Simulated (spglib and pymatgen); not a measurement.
**Cs₃CeCl₆ in Fm-3m**

Space group Fm-3m (No. 225); a = 11.983 Å, b = 11.983 Å, c = 11.983 Å, α = 90.00°, β = 90.00°, γ = 90.00°

```csv
atom,site,symmetry,x,y,z
Cs,8c,-43m,0.2500,0.2500,0.2500
Cs,4b,m-3m,0.5000,0.5000,0.5000
Ce,4a,m-3m,0.0000,0.0000,0.0000
Cl,24e,4m.m,0.0000,0.0000,0.2287
```

Describe the stacking of atomic layers parallel to (001) and the surface mesh of an ideal cut.

Surface mesh 8.473 Å × 8.473 Å, angle 90.0°, area 71.79 Å². The stacking repeats (up to a lateral shift) every 5.991 Å. Layers (atoms within 0.1 Å grouped), per mesh:

```
layer  height (Å)      atoms  formal charge  gap to next (Å)
-----  ----------  ---------  -------------  ---------------
1            0.00  Ce Cl4 Cs              0             2.74
2            2.74         Cl             -1             0.26
3            3.00        Cs2             +2             0.26
4            3.25         Cl             -1             2.74
```

With formal charges Cs +1, Ce +3, Cl -1: the layers are charged, but a repeat unit that starts at layer 1 has no dipole, Tasker type II (non-polar for that cut).

The structure is the DFT-relaxed one (GGA, GGA+U or r2SCAN) of Materials Project entry mp-1112370. (spglib and pymatgen; tolerance 0.01 Å.)
